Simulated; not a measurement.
Input and output of a self-consistent single point for a (001) slab of Zn (cut from a parent of space group no. 194; 4 atoms in the cell) (unnamed code).

Method: PBE (plane waves, PAW; the unnamed code).

```yaml
crystal:
  lattice:
    - [2.67330, 0.00000, 0.00000]
    - [-1.33665, 2.31515, 0.00000]
    - [0.00000, 0.00000, 21.46212]
  atoms:
    - { symbol: Zn, position: [0.66667, 0.33333, 0.44205] }
    - { symbol: Zn, position: [0.33333, 0.66667, 0.32616] }
    - { symbol: Zn, position: [0.66667, 0.33333, 0.67384] }
    - { symbol: Zn, position: [0.33333, 0.66667, 0.55795] }
```

Reference input (self-consistent single point, DFT, PBE, plane waves, default PAW files): basis.ecutwfc = 30.9 Ry; kpoints.mp_grid.grid = 13 13 1; hamiltonian.xc = pbe; hamiltonian.pseudopotentials = {kind: paw} (the program's default PAW files); scf.occupations.method = gaussian; scf.occupations.width = 0.0073 Ry. This run's input differs from it in these lines:

Input for the unnamed code:
```diff
@@ -13,3 +13,3 @@
 kpoints:
-  mp_grid: { grid: [13, 13, 1] }
+  mp_grid: { grid: [9, 9, 1] }
 hamiltonian:
```

Log, with long lists cut:

```
SCF iter   1: F=—  HF=-13275.911951 eV  |F-HF|=—  |Δ(HF+E_count)|=         —  Δρ=1.50e-3  dr2=1.08e-2  ethr=1.77e-3  ⟨swp⟩=9.7  Hψ=2062  notcnv=0
all-band conjugate gradients solve this SCF's bands
preconditioner: auto → LDOS
SCF iter   2: F=—  HF=-13275.918514 eV  |F-HF|=—  |Δ(HF+E_count)|=   6.56e-3  Δρ=2.47e-3  dr2=3.03e-2  ethr=2.26e-5  ⟨swp⟩=2.6  Hψ=852  notcnv=0  defer=8
   [... lines left out ...]
SCF iter   5: F=—  HF=-13275.911732 eV  |F-HF|=—  |Δ(HF+E_count)|=   1.57e-5  Δρ=5.69e-5  dr2=3.02e-6  ethr=2.64e-8  ⟨swp⟩=3.2  Hψ=818  notcnv=0  defer=3
SCF iter   6: F=—  HF=-13275.911732 eV  |F-HF|=—  |Δ(HF+E_count)|=   1.32e-7  Δρ=2.99e-5  dr2=8.16e-7  ethr=6.28e-9  ⟨swp⟩=2.1  Hψ=634  notcnv=0  defer=3
SCF iter   7: F=—  HF=-13275.911732 eV  |F-HF|=—  |Δ(HF+E_count)|=   1.99e-7  Δρ=1.12e-5  dr2=1.11e-7  ethr=1.70e-9  ⟨swp⟩=2.1  Hψ=568  notcnv=0  defer=3
SCF iter   8: F=-13275.911732 eV  HF=-13275.911732 eV  |F-HF|=9.07e-9  |Δ(HF+E_count)|=  7.84e-10  Δρ=3.01e-6  dr2=7.85e-9  ethr=2.08e-10  ⟨swp⟩=10.2  Hψ=2014  notcnv=0
SCF 1 converged in 8 iterations: F = -13275.911732 eV  dr2 = 7.85e-9
Free energy (F): -13275.911732 eV
Internal energy: -13275.909527 eV  (E = F + TS)
E sigma→0 (E₀):  -13275.910629 eV
Entropy (-TS):   -0.002205 eV (-0.551 meV/atom)
Fermi energy:    3.081873 eV
--- Forces (eV/Å), atoms counted from 1 ---
  atom   1  Zn     0.00000000    -0.00000000     0.06317175
  atom   2  Zn     0.00000000     0.00000000    -0.05604879
  atom   3  Zn     0.00000000    -0.00000000     0.05604879
  atom   4  Zn    -0.00000000     0.00000000    -0.06317175
--- Stress (GPa, compression-positive) ---
       -2.158158       0.000000      -0.000000
        0.000000      -2.158158       0.000000
       -0.000000       0.000000       0.316059
  P = ⅓ Tr σ = -1.3334 GPa (-13.334 kbar)
  The stress holds the Pulay correction. Without it, at fixed plane waves, as pw.x and ABINIT print it: P = -1.3797 GPa
```

The run converged in 8 iterations. Against the reference run the free energy falls by 8.8 meV/atom and the largest force goes from 0.169 to 0.063 eV/Å.

The starting cell has typed, rounded lattice constants, without a prior relaxation at this level. The slab is cut from that crystal, and its faces are unrelaxed. Its lattice was rescaled by up to half a per cent.
